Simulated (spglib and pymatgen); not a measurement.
Space group P-3m1 (No. 164); a = 4.2469 Å, b = 4.2469 Å, c = 17.1517 Å, α = 90.00°, β = 90.00°, γ = 120.00°

```json
[
 {"atom": "Bi", "site": "2c", "symmetry": "3m.", "x": "0.0000", "y": "0.0000", "z": "0.3263"},
 {"atom": "Pb", "site": "2d", "symmetry": "3m.", "x": "0.3333", "y": "0.6667", "z": "0.1082"},
 {"atom": "Se", "site": "2d", "symmetry": "3m.", "x": "0.3333", "y": "0.6667", "z": "0.4133"},
 {"atom": "Se", "site": "2d", "symmetry": "3m.", "x": "0.6667", "y": "0.3333", "z": "0.2147"},
 {"atom": "Se", "site": "1a", "symmetry": "-3m.", "x": "0.0000", "y": "0.0000", "z": "0.0000"}
]
```

Question: Compute the powder pattern for Mo Kα radiation (λ = 0.71073 Å).

Answer: Simulated powder pattern, Mo Kα, λ = 0.71073 Å (kinematic, ideal powder, no thermal factors, no anomalous dispersion; the 30 strongest lines at most, above 1 %, up to 2θ = 45°):

```csv
2θ (°),d (Å),I/Imax (%),hkl
2.37,17.152,10,(0001)
4.75,8.576,4.5,(0002)
7.13,5.717,4.4,(0003)
9.51,4.288,8.9,(0004)
11.34,3.596,14,(1 0 -1 1)+(0 1 -1 1)
12.07,3.380,9.2,(1 0 -1 2)
13.19,3.093,100,(0 1 -1 3)+(1 0 -1 3)
14.63,2.792,3.7,(0 1 -1 4)+(1 0 -1 4)
18.12,2.257,41,(1 0 -1 6)+(0 1 -1 6)
19.27,2.123,40,(1 1 -2 0)
20.07,2.039,9.3,(0 1 -1 7)+(1 0 -1 7)
21.49,1.906,6.5,(0009)
21.53,1.903,7.4,(1 1 -2 4)
22.12,1.852,4.2,(0 1 -1 8)+(1 0 -1 8)
22.70,1.806,3.5,(1 1 -2 5)
23.42,1.751,22,(2 0 -2 3)+(0 2 -2 3)
26.57,1.547,14,(0 2 -2 6)+(2 0 -2 6)
27.96,1.471,3.7,(2 0 -2 7)+(0 2 -2 7)
29.02,1.418,17,(1 1 -2 9)
30.51,1.351,21,(1 2 -3 3)+(2 1 -3 3)
30.89,1.334,5.1,(1 1 -2 10)
30.94,1.332,5.4,(0 1 -1 12)+(1 0 -1 12)
33.03,1.250,15,(2 1 -3 6)+(1 2 -3 6)
33.70,1.226,8.0,(3 0 -3 0)
34.18,1.209,4.0,(1 2 -3 7)+(2 1 -3 7)
39.11,1.062,5.0,(2 2 -4 0)
40.32,1.031,5.9,(3 0 -3 9)+(0 3 -3 9)
41.45,1.004,7.8,(3 1 -4 3)+(1 3 -4 3)
41.78,0.997,4.1,(1 2 -3 12)+(2 1 -3 12)
43.42,0.961,6.1,(1 3 -4 6)+(3 1 -4 6)
```

Coordinates from mp-570930 of the Materials Project (computed, not measured). Analysis: spglib and pymatgen, 0.01 Å.
